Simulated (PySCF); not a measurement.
Gas-phase reaction: 2 SiHCl2 + C3H4 (allene) = CH3SiCl3 + C2H3Cl + Si

Computed with PySCF and rigid-rotor harmonic-oscillator thermochemistry at 1 bar. † marks an energy on the PBE0/def2-TZVP geometry and frequencies; other levels use their own. MP2 freezes the core. 6-31G* has spherical d functions here. Open shells (unrestricted): SiHCl2 (multiplicity 2), Si (multiplicity 3, electronic degeneracy 9); the rest are closed-shell singlets. Spin-orbit splitting is ignored; it lowers the true energy and changes the entropy of Si. B3LYP is the form with VWN-RPA correlation. SiHCl2: computed as isolated molecules; such fragments, hydroxides, amides, oligomers or adducts are transient or little studied in the gas. MP2 isn't extrapolated to the basis-set limit; its ΔH°(298 K) is -20.2 kJ in def2-SVP and -2.0 kJ in def2-TZVPP. The harmonic model lacks anharmonicity and excited electronic states, which grow with temperature; levels with a mode under 35 cm⁻¹ are left out. Internal rotation in CH3SiCl3 is treated as a harmonic vibration of one conformer, which makes the entropy rough.

ΔH° and ΔS° at 298 K: B3LYP/6-31G* 24 kJ, -55 J/K; MP2/def2-SVP† -20 kJ, -54 J/K; PBE/def2-SVP 43 kJ, -54 J/K; PBE/def2-TZVP† 56 kJ, -54 J/K; PBE0/def2-TZVP 37 kJ, -54 J/K; ωB97X-V/def2-TZVP† 20 kJ, -54 J/K.

**Question.** With the heat capacities included, give log10 K (1 bar) at 500, 800, 1600, 1800, 2000 K from B3LYP/6-31G*, MP2/def2-SVP†, PBE/def2-SVP, PBE/def2-TZVP†, PBE0/def2-TZVP, ωB97X-V/def2-TZVP†.

**Answer.** 
```csv
T (K),B3LYP/6-31G*,MP2/def2-SVP†,PBE/def2-SVP,PBE/def2-TZVP†,PBE0/def2-TZVP,ωB97X-V/def2-TZVP†
500,-5.4,-0.7,-7.3,-8.6,-6.6,-4.9
800,-4.4,-1.4,-5.6,-6.4,-5.1,-4.1
1600,-3.4,-1.9,-4.0,-4.4,-3.8,-3.3
1800,-3.3,-2.0,-3.9,-4.2,-3.6,-3.2
2000,-3.2,-2.0,-3.7,-4.0,-3.5,-3.1
```
